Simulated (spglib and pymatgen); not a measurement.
Yb5Sn3: hexagonal, a = 9.3430 Å, b = 9.3430 Å, c = 6.6843 Å, α = 90.00°, β = 90.00°, γ = 120.00°.

Problem. Compute d for (3 -1 -1) and (-1 1 2) and their interplanar angle.

Solution. d(3 -1 -1) = 2.781 Å, d(-1 1 2) = 3.089 Å, angle between normals 130.3°; both lie in the zone [-1 -5 2].

Problem. Give the spacings of the planes (302) and (-1 1 3) and the angle between them.

Solution. d(302) = 2.099 Å, d(-1 1 3) = 2.148 Å, angle between normals 59.9°; both lie in the zone [-2 -11 3].

Problem. Compute d for (101) and (3 -1 -2) and their interplanar angle.

Solution. d(101) = 5.153 Å, d(3 -1 -2) = 2.256 Å, angle between normals 94.4°; both lie in the zone [1 5 -1].

Structure: Materials Project mp-979912, relaxed with DFT. (spglib and pymatgen; tolerance 0.01 Å.)
